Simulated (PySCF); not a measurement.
Computed shifts of a molecule C2H5FO2Si, PySCF with B3LYP/pcSseg-1, GIAO, gas phase, atoms alike by connectivity averaged where their shifts nearly agree, in ppm (number of nuclei): ¹⁹F: -50.4 (1). ¹³C: 144.8 (1), 108.2 (1). ²⁹Si: -74.3 (1). ¹H: 6.49 (2), 4.16 (3). References: ¹⁹F against CFCl3 (σ = 161.7 ppm); ¹³C against TMS (σ = 181.3 ppm); ²⁹Si against TMS (σ = 338.7 ppm); ¹⁷O against H2O (σ = 333.8 ppm); ¹H against TMS (σ = 31.68 ppm), references at their B3LYP-D3(BJ)/def2-TZVP geometries, non-relativistic. The structure is a stationary point at PBE0-D3(BJ)/def2-SVP. One conformer was computed; it need not be the lowest.

Question: Identify the compound among the candidates.
A) O=C[Si@@H](F)CO
B) FC1([SiH3])OCO1
C) O=CCO[SiH2]F
D) C[Si]1(F)OCO1

Answer: B, FC1([SiH3])OCO1
